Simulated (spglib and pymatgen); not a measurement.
```
Tm2Ni12As7
1.0
    9.27547     0.00000     0.00000
   -4.63774     8.03279     0.00000
    0.00000     0.00000     3.77740
Tm Ni As
2 12 7
Cartesian
  0.00000   0.00000   0.00000
  0.00000   5.35520   1.88870
  4.74950   4.92491   0.00000
  6.52808   1.45715   0.00000
  2.63562   1.65074   0.00000
 -3.12351   6.11055   1.88870
  2.21591   7.68256   1.88870
  0.90760   2.27248   1.88870
 -0.84917   3.15287   0.00000
 -1.48268   7.19176   0.00000
  2.33185   5.72096   0.00000
  6.15056   3.43643   1.88870
  4.53849   0.98803   1.88870
  3.22415   3.60833   1.88870
  4.63774   2.67760   0.00000
  3.76862   5.95551   1.88870
  7.91105   1.79131   1.88870
  2.23353   0.28597   1.88870
 -2.21266   4.99720   0.00000
  0.79630   7.45042   0.00000
  1.41636   3.61797   0.00000
```

Q: Compute the reciprocal basis b1, b2, b3 (a_i·b_j = 2π δ_ij).

A: rows in 1/Å:
```
0.6774  0.3911  0.0000
0.0000  0.7822  0.0000
0.0000  0.0000  1.6634
```

Zone volume 0.8813 Å⁻³.

Q: How many irreducible k-points remain of a Γ-centred 6×6×12 mesh, with time reversal?

A: 56 of 432.

Coordinates from mp-972759 of the Materials Project (computed, not measured). (spglib and pymatgen; tolerance 0.01 Å.)
